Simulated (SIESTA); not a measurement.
# Converging shifted k-point meshes: MoTe₂ (P3m1, 6 atoms in the cell)

```xyz
6
Lattice="1.7653 -3.0576 0.0000 1.7653 3.0576 0.0000 0.0000 0.0000 14.0019" Properties=species:S:1:pos:R:3 pbc="T T T"
Te     1.7653     1.0192    12.3577
Te     1.7653    -1.0192     5.3067
Te     1.7653    -1.0192     1.6942
Te     1.7653     1.0192     8.6952
Mo     1.7653     1.0192     3.5005
Mo     1.7653    -1.0192    10.5014
```

Level of theory: SIESTA 5.4.2 with LDA PW92, numerical atomic orbitals DZP, PseudoDojo LDA standard norm-conserving potentials (rewritten from UPF to PSML).

Base settings: XC.functional = LDA; XC.authors = PW92; potentials = PseudoDojo LDA standard; PAO.BasisSize = DZP; PAO.EnergyShift = 0.01 Ry; MeshCutoff = 400 Ry; kgrid.MonkhorstPack = 4 4 1; OccupationFunction = FD; ElectronicTemperature = 0.01 eV; MaxSCFIterations = 150.

Core times come from one kind of shared machine, to one figure; runs under 30 s give none.

The starting cell has typed, rounded lattice constants, without a prior relaxation at this level. Its lattice was rescaled by up to half a per cent. One atom was moved a little off its site on purpose. Spin polarisation is off. Values carry the incompleteness of an atom-centred basis. In the base run, with a pressure of about -4 GPa the cell is away from its equilibrium volume at this level.

Steps (kgrid.MonkhorstPack): 2 2 1 shifted by 0.5 0.5 0.5; 4 4 1 shifted by 0.5 0.5 0.5; 5 5 2 shifted by 0.5 0.5 0.5; 7 7 2 shifted by 0.5 0.5 0.5; 9 9 2 shifted by 0.5 0.5 0.5; 11 11 3 shifted by 0.5 0.5 0.5; 14 14 3 shifted by 0.5 0.5 0.5; 17 17 4 shifted by 0.5 0.5 0.5; 21 21 5 shifted by 0.5 0.5 0.5; 23 23 5 shifted by 0.5 0.5 0.5.

**Question.** What is the coarsest kgrid.MonkhorstPack that holds the forces within 0.01 eV/Å of the last step, with all finer ones?

**Answer.** 7 7 2 shifted by 0.5 0.5 0.5, at about 0.1 of the last step's time; the step before is off by 0.012 eV/Å.

**Question.** What is the coarsest kgrid.MonkhorstPack that holds the free energy within 5 meV/atom of the last step, with all finer ones?

**Answer.** 4 4 1 shifted by 0.5 0.5 0.5, at about 0.1 of the last step's time; the step before is off by 110 meV/atom.

**Question.** What is the coarsest kgrid.MonkhorstPack that holds the pressure within 0.5 GPa of the last step, with all finer ones?

**Answer.** 4 4 1 shifted by 0.5 0.5 0.5, at about 0.1 of the last step's time; the step before is off by 0.96 GPa.

| kgrid.MonkhorstPack | free energy less the last step's (meV/atom) | pressure (GPa) | largest difference of a force vector from the last step's (eV/Å) | core time / last (rough) |
|---|---|---|---|---|
| 2 2 1 shifted by 0.5 0.5 0.5 | -108.63 | -4.68 | 0.884 | 0.1 |
| 4 4 1 shifted by 0.5 0.5 0.5 | -2.84 | -3.81 | 0.034 | 0.1 |
| 5 5 2 shifted by 0.5 0.5 0.5 | -0.21 | -3.72 | 0.012 | 0.2 |
| 7 7 2 shifted by 0.5 0.5 0.5 | -0.15 | -3.72 | 0.001 | 0.1 |
| 9 9 2 shifted by 0.5 0.5 0.5 | -0.09 | -3.71 | 0.001 | 0.2 |
| 11 11 3 shifted by 0.5 0.5 0.5 | 0.00 | -3.71 | 0.000 | 0.3 |
| 14 14 3 shifted by 0.5 0.5 0.5 | 0.00 | -3.71 | 0.000 | 0.4 |
| 17 17 4 shifted by 0.5 0.5 0.5 | 0.00 | -3.71 | 0.000 | 0.4 |
| 21 21 5 shifted by 0.5 0.5 0.5 | 0.00 | -3.71 | 0.000 | 0.8 |
| 23 23 5 shifted by 0.5 0.5 0.5 | 0.00 | -3.71 | 0.000 | 1 |
